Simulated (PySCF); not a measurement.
Gas-phase reaction: Sn2O2 + 4 F2 = 2 SnF4 + O2

Method: PySCF energies plus ideal-gas RRHO corrections (1 bar). † marks an energy on the PBE0/def2-TZVP geometry and frequencies; other levels use their own. CCSD(T) freezes the core. Open shells (unrestricted): O2 (multiplicity 3); the rest are closed-shell singlets. Sn: scalar-relativistic def2 core potential, no spin-orbit coupling. Sn2O2: computed as isolated molecules; such fragments, hydroxides, amides, oligomers or adducts are transient or little studied in the gas. CCSD(T) isn't extrapolated to the basis-set limit; its ΔH°(298 K) is -1847.3 kJ in def2-SVP and -1871.6 kJ in def2-TZVPP. The harmonic model lacks anharmonicity and excited electronic states, which grow with temperature; levels with a mode under 35 cm⁻¹ are left out. Warning, large T1 diagnostic: Sn2O2 (CCSD(T)/def2-TZVPP†).

```
level                ΔE electronic, kJ  ΔH°(298 K), kJ  ΔS°(298 K), J/K  ΔG°(1000 K), kJ
-------------------  -----------------  --------------  ---------------  ---------------
BLYP/def2-TZVP†                  -1767           -1759             -268            -1501
CCSD(T)/def2-SVP†                -1855           -1847             -268            -1589
CCSD(T)/def2-TZVPP†              -1880           -1872             -268            -1613
HF/def2-TZVP†                    -2201           -2193             -268            -1935
M06-2X/def2-TZVP†                -2019           -2011             -268            -1753
PBE0/def2-QZVP†                  -1929           -1921             -268            -1663
PBE0/def2-SVP†                   -1815           -1807             -268            -1549
PBE0/def2-TZVP                   -1903           -1895             -268            -1637
r2SCAN/def2-TZVP†                -1927           -1919             -268            -1661
LDA/def2-TZVP†                   -1834           -1826             -268            -1568
ωB97M-V/def2-TZVP†               -1904           -1896             -268            -1638
```
ΔH° is lowest at HF/def2-TZVP† and highest at BLYP/def2-TZVP†. No reference value is set beside these.
